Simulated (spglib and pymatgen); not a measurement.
# CsInCu(PO3)6: a form to analyse

This cell was written in a non-standard basis with a shifted origin.

```
CsInCu(PO3)6
1.0
   -8.90194    -9.50172    -4.39883
    9.03254     1.35569    -0.35699
   -9.77659    -5.15910     3.85220
Cs Cu In O P
1 1 1 18 6
Cartesian
 -4.24143  -5.11316   1.33563
  0.84658  -2.63142  -0.76646
-12.99781 -10.62958  -0.84728
  1.50193  -0.81934  -0.26183
 -5.52611  -8.59056  -2.51062
-10.02855  -9.93931  -2.63832
 -9.36186  -8.26629  -1.04840
  1.41712  -3.29048   1.10458
 -0.80915  -2.85383   2.36123
-14.15882 -12.44018  -0.54534
 -4.95669  -8.36047   0.50602
  0.21239  -4.44653  -1.26487
-12.01195 -11.55761  -2.57546
  3.07432  -3.06456  -1.47000
 -9.47713  -7.12664   1.22745
 -7.25786  -7.57296  -0.03450
 -6.93491  -9.98716   0.57232
-11.43412 -11.33896   0.43290
 -2.81293  -7.48108  -1.53509
 -7.60733 -11.65809  -1.02015
 -1.36330  -2.19142  -0.05390
 -1.66435  -1.91178   1.37523
 -6.39996  -8.50933   0.95389
 -1.56133  -7.23423  -2.35017
 -5.63013  -7.52978  -3.57166
 -8.31144  -4.70230   2.79710
 -8.79097  -7.07608  -0.11007
```

Problem. Determine the space group and list the independent atoms.

Solution. Triclinic, point group 1, Pearson symbol aP27; the primitive cell holds 27 atoms. Sites, in one of the equivalent choices of origin:

Space group P1 (No. 1); a = 5.219 Å, b = 9.141 Å, c = 9.365 Å, α = 86.68°, β = 74.61°, γ = 74.03°

```json
[
 {"atom": "Cs", "site": "1a", "symmetry": "1", "x": "0.5072", "y": "0.9785", "z": "0.4770"},
 {"atom": "In", "site": "1a", "symmetry": "1", "x": "0.0008", "y": "0.0003", "z": "0.9984"},
 {"atom": "Cu", "site": "1a", "symmetry": "1", "x": "0.0007", "y": "0.4989", "z": "0.5002"},
 {"atom": "P", "site": "1a", "symmetry": "1", "x": "0.4364", "y": "0.4586", "z": "0.7047"},
 {"atom": "P", "site": "1a", "symmetry": "1", "x": "0.5634", "y": "0.5409", "z": "0.2950"},
 {"atom": "P", "site": "1a", "symmetry": "1", "x": "0.5957", "y": "0.7626", "z": "0.0436"},
 {"atom": "P", "site": "1a", "symmetry": "1", "x": "0.4043", "y": "0.2373", "z": "0.9561"},
 {"atom": "P", "site": "1a", "symmetry": "1", "x": "0.0021", "y": "0.7550", "z": "0.7469"},
 {"atom": "P", "site": "1a", "symmetry": "1", "x": "0.9979", "y": "0.2451", "z": "0.2528"},
 {"atom": "O", "site": "1a", "symmetry": "1", "x": "0.0281", "y": "0.9091", "z": "0.7835"},
 {"atom": "O", "site": "1a", "symmetry": "1", "x": "0.9728", "y": "0.0907", "z": "0.2158"},
 {"atom": "O", "site": "1a", "symmetry": "1", "x": "0.7909", "y": "0.6998", "z": "0.8850"},
 {"atom": "O", "site": "1a", "symmetry": "1", "x": "0.2080", "y": "0.3007", "z": "0.1147"},
 {"atom": "O", "site": "1a", "symmetry": "1", "x": "0.6675", "y": "0.6114", "z": "0.1341"},
 {"atom": "O", "site": "1a", "symmetry": "1", "x": "0.3322", "y": "0.3884", "z": "0.8656"},
 {"atom": "O", "site": "1a", "symmetry": "1", "x": "0.6825", "y": "0.8880", "z": "0.1015"},
 {"atom": "O", "site": "1a", "symmetry": "1", "x": "0.3190", "y": "0.1113", "z": "0.8989"},
 {"atom": "O", "site": "1a", "symmetry": "1", "x": "0.3179", "y": "0.4030", "z": "0.5952"},
 {"atom": "O", "site": "1a", "symmetry": "1", "x": "0.6824", "y": "0.5976", "z": "0.4040"},
 {"atom": "O", "site": "1a", "symmetry": "1", "x": "0.7435", "y": "0.4332", "z": "0.6724"},
 {"atom": "O", "site": "1a", "symmetry": "1", "x": "0.2561", "y": "0.5671", "z": "0.3279"},
 {"atom": "O", "site": "1a", "symmetry": "1", "x": "0.2928", "y": "0.6359", "z": "0.7487"},
 {"atom": "O", "site": "1a", "symmetry": "1", "x": "0.7065", "y": "0.3639", "z": "0.2516"},
 {"atom": "O", "site": "1a", "symmetry": "1", "x": "0.2988", "y": "0.7990", "z": "0.0392"},
 {"atom": "O", "site": "1a", "symmetry": "1", "x": "0.7006", "y": "0.2017", "z": "0.9617"},
 {"atom": "O", "site": "1a", "symmetry": "1", "x": "0.9232", "y": "0.7415", "z": "0.6078"},
 {"atom": "O", "site": "1a", "symmetry": "1", "x": "0.0780", "y": "0.2584", "z": "0.3915"}
]
```

Structure: Materials Project mp-1226046, relaxed with DFT. By spglib and pymatgen, symprec 0.01 Å.
